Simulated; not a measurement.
DFT, PBE, plane waves, the program's default PAW files: ScBr2, atoms displaced (from the phase in space group 136, mp-862565) (Sc2Br4), 6 atoms. Basis and mesh were picked for this test and aren't claimed converged.

| Item | Value |
|---|---|
| cell | 6.72, 6.72, 3.76 Å; 90, 90, 90° |
| distance to the nearest atom | 2.66 to 2.74 Å |
| task | md |
| k mesh | 2×2×4 |
| hamiltonian.xc | pbe |
| kind of files | paw |
| scf.occupations.method | fermi_dirac |
| scf.occupations.width | 0.05 eV |
| output.forces | true |
| md.timestep | 1 fs |
| md.n_steps | 12 |
| md.ensemble | nve |
| md.temperature | 1000 K |
| md.initial_velocities | maxwell_boltzmann |
| md.seed | 7 |
| binding of workers (--pin) | off |
| k-point pools (--kpoint-pools) | 1 |
| memory maximum (--max-ram) | 8GiB |
| accuracy | medium (default) |
| basis.precision | auto (default) |
| basis.xc_grid | 2 (default) |
| scf.mixing.preconditioner | auto (default) |
| scf.convergence.dr2_threshold | 6e-09 (default) |
| scf.lower_state_search | light (default) |
| k-points after symmetry | 12 |
| bands at the start | 31 |
| electrons | 50 |
| plane waves at Γ | 3333 |
| cutoff (eV) | 420 |
| FFT grid | 45×45×27 |
| symmetry operations | 1 |

One run each.

All on 4 threads. Base settings, kept where nothing else is said: scf.eigensolver.kind = auto (default), scf.mixing.algorithm = auto (default) (md.density_extrapolation not set). The settings tried:
- md.density_extrapolation = none
- md.density_extrapolation = second_order
- the base settings
- scf.mixing.algorithm = broyden
- scf.mixing.algorithm = anderson
- scf.eigensolver.kind = davidson
- md.density_extrapolation = transplant

### Question
Which settings need the fewest SCF iterations (all cycles of the run, searches included), which the most, and do any fail to converge?

### Answer
Fewest SCF iterations (all cycles of the run, searches included): md.density_extrapolation = second_order (44). Most among those that reach the base run's result: md.density_extrapolation = none (116). All converged.

```
setting                                  SCF iterations (all cycles of the run, searches included)  applications of H to a band        end
---------------------------------------  ---------------------------------------------------------  ---------------------------  ---------
md.density_extrapolation = second_order                                                         44                        57901  converged
scf.eigensolver.kind = davidson                                                                 65                        92230  converged
scf.mixing.algorithm = broyden                                                                  66                        66494  converged
scf.mixing.algorithm = anderson                                                                 66                        67244  converged
the base settings                                                                               67                        66964  converged
md.density_extrapolation = transplant                                                           80                        83868  converged
md.density_extrapolation = none                                                                116                        98306  converged
```

An iteration's cost differs between solvers, so these counts don't give the time.

Keys are those of the program.
